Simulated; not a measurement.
**Effort and miss along a sweep of basis.ecutwfc: a sheet of TlI (4 atoms in the cell)**

```xyz
4
Lattice="5.6125 0.0000 0.0000 0.0000 5.6125 0.0000 0.0000 0.0000 17.4318" Properties=species:S:1:pos:R:3 pbc="T T T"
Tl     2.8063     0.0000    10.4318
Tl     0.0000     2.8063     7.0000
I      0.0000     0.0000     8.7159
I      2.8063     2.8063     8.7159
```

Level of theory: LDA (PW92), default PAW files made with PBE (plane waves).

Base settings: basis.ecutwfc = 30.9 Ry; kpoints.mp_grid.grid = 4 4 1; hamiltonian.xc = lda; hamiltonian.pseudopotentials = {kind: paw} (the program's default PAW files); scf.occupations.method = fermi_dirac; scf.occupations.width = 0.0073 Ry.

Misses are taken against the tightest run, 61.7 Ry, which need not be fully converged itself. The energy is the free energy per atom.

The count of work is k-points × plane waves × bands × iterations; it is no time, and leaves out set-up, grids and terms that scale otherwise. 

The starting cell was generated: these elements placed on a structure prototype, without a prior relaxation; it need not be a known phase or ordering of this composition. Its lattice was rescaled in the plane by a random factor within 2.5 % of one. Spin-orbit coupling is off.

The runs (basis.ecutwfc): 12.5 Ry | 15.4 Ry | 18.4 Ry | 21.7 Ry | 24.6 Ry | 27.9 Ry | 30.9 Ry | 35.6 Ry | 40.1 Ry | 46.3 Ry | 54 Ry | 61.7 Ry.

Question: Which is the coarsest setting among those run that, with all tighter ones, holds the energy within 10 meV/atom of the reference, and what does it save?

Answer: 24.6 Ry, off by 7.7 meV/atom; it needs 0.25 of the reference's count of work.

Question: Which is the coarsest setting among those run that, with all tighter ones, holds the energy within 2 meV/atom of the reference, and what does it save?

Answer: 30.9 Ry, off by 1.5 meV/atom; it needs 0.35 of the reference's count of work.

Question: What does the step from 27.9 Ry to 54 Ry buy?

Answer: It takes the miss in the energy from 2.3 to 0.02 meV/atom, for 2.7 times the count of work.

```csv
basis.ecutwfc,energy less reference (meV/atom),largest difference in the force on any atom (eV/Å),gap on the mesh less reference (eV),count of work / reference
12.5 Ry,22653.25,0.213,0.244,0.10
15.4 Ry,4558.41,0.091,0.025,0.13
18.4 Ry,786.57,0.017,0.001,0.16
21.7 Ry,81.31,0.000,-0.001,0.21
24.6 Ry,7.71,0.003,0.000,0.25
27.9 Ry,2.26,0.001,0.000,0.30
30.9 Ry,1.48,0.000,0.000,0.35
35.6 Ry,0.42,0.000,0.000,0.44
40.1 Ry,0.27,0.000,0.000,0.52
46.3 Ry,0.09,0.000,0.000,0.65
54 Ry,0.02,0.000,0.000,0.82
61.7 Ry,0.00,0.000,0.000,1.0
```

Keys are those of the program.
